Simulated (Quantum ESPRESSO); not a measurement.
Field gradients of Cs₂NaYI₆ from the PAW reconstruction of the field gradient on a scalar-relativistic PBE ground state (a modified build of Quantum ESPRESSO, JTH datasets), 30 Ha, k-mesh 3×3×3 through Γ:

```xyz
10
Lattice="0.0000 6.1983 6.1983 6.1983 0.0000 6.1983 6.1983 6.1983 0.0000" Properties=species:S:1:pos:R:3 pbc="T T T"
Cs     9.2975     9.2975     9.2975
Cs     3.0992     3.0992     3.0992
Na     6.1983     6.1983     6.1983
Y      0.0000     0.0000     0.0000
I      3.0274     6.1983     6.1983
I      9.3692     6.1983     6.1983
I      6.1983     3.0274     6.1983
I      6.1983     9.3692     6.1983
I      6.1983     6.1983     3.0274
I      6.1983     6.1983     9.3692
```
The cell comes from the Materials Project (a computed structure). It is Cs2NaYI6 in Fm-3m; whether this form has been observed was not checked. Stability against distortions was not tested. The run has no spin polarisation.

Vzz is the sum of three terms, each taken along its main axis: the smooth valence density, the ions (nucleus and frozen core) with the augmentation charges of all other spheres, and the all-electron minus smooth density in the atom's own sphere. The split hangs on the datasets.  Cores are frozen. I had no test against all-electron runs. Spin–orbit coupling is left out, a limit on I.

```tsv
site	smooth valence density	ions and other spheres	own sphere	Vzz (a.u.)
I (atoms 5, 6, 7, 8, 9, 10)	-0.135	0.153	…	…
```

Question: What belongs in the gaps?

Answer: 
- I (atoms 5, 6, 7, 8, 9, 10), own sphere: 1.762
- I (atoms 5, 6, 7, 8, 9, 10), Vzz (a.u.): 1.780
